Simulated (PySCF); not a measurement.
Gas-phase reaction: 2 CH₃CF₃ + 2 CF → C₂H₂ (acetylene) + 4 CHF₂

Energies from PySCF, thermal terms from the rigid-rotor harmonic-oscillator model, ideal gas at 1 bar. † marks an energy on the PBE0/def2-TZVP geometry and frequencies. MP2 freezes the core. Open shells (unrestricted): CF (multiplicity 2), CHF₂ (multiplicity 2); the rest are closed-shell singlets. Spin-orbit splitting is ignored; it lowers the true energy and changes the entropy of CF. CHF₂: computed as isolated molecules; such fragments, hydroxides, amides, oligomers or adducts are transient or little studied in the gas. MP2 isn't extrapolated to the basis-set limit.

ωB97X-V/def2-TZVP† gives ΔH°(298 K) = 289 kJ.

Task: What do MP2/def2-SVP†, PBE0/def2-SVP†, LDA/def2-TZVP† give?

Result: MP2/def2-SVP†: 276 kJ; PBE0/def2-SVP†: 268 kJ; LDA/def2-TZVP†: 264 kJ. For scale, ΔH°(298 K) is 289 kJ at this level, 293 kJ at ωB97M-V/def2-TZVP†, and runs from 126 to 300 kJ over the 20 levels computed.
